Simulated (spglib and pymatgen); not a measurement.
Space group R-3m, hexagonal axes (No. 166); a = b = 4.1374 Å, c = 20.3234 Å, α = β = 90.00°, γ = 120.00°

```
atom  site  symmetry       x       y       z
----  ----  --------  ------  ------  ------
Sm      3b       -3m  0.0000  0.0000  0.5000
Gd      3a       -3m  0.0000  0.0000  0.0000
Se      6c        3m  0.0000  0.0000  0.2516
```

### Question
List the strongest reflections for Fe Kα radiation (λ = 1.93735 Å).

### Answer
Simulated powder pattern, Fe Kα, λ = 1.93735 Å (kinematic, ideal powder, no thermal factors, no anomalous dispersion; the 30 strongest lines at most, above 1 %, up to 2θ = 90°):

```
2θ (°)  I/Imax (%)          hkl
------  ----------  -----------
33.23          4.7       (0006)
33.32           14   (0 1 -1 2)
38.64          100   (1 0 -1 4)
55.73           36   (0 1 -1 8)
55.84           36   (1 1 -2 0)
66.45          2.2  (1 0 -1 10)
66.55          4.4   (1 1 -2 6)
66.60          2.2   (2 0 -2 2)
69.77          6.3   (0 0 0 12)
69.96           19   (0 2 -2 4)
82.85           12   (2 0 -2 8)
```

The structure is the DFT-relaxed one (GGA, GGA+U or r2SCAN) of Materials Project entry mp-1218995. (spglib and pymatgen; tolerance 0.01 Å.)
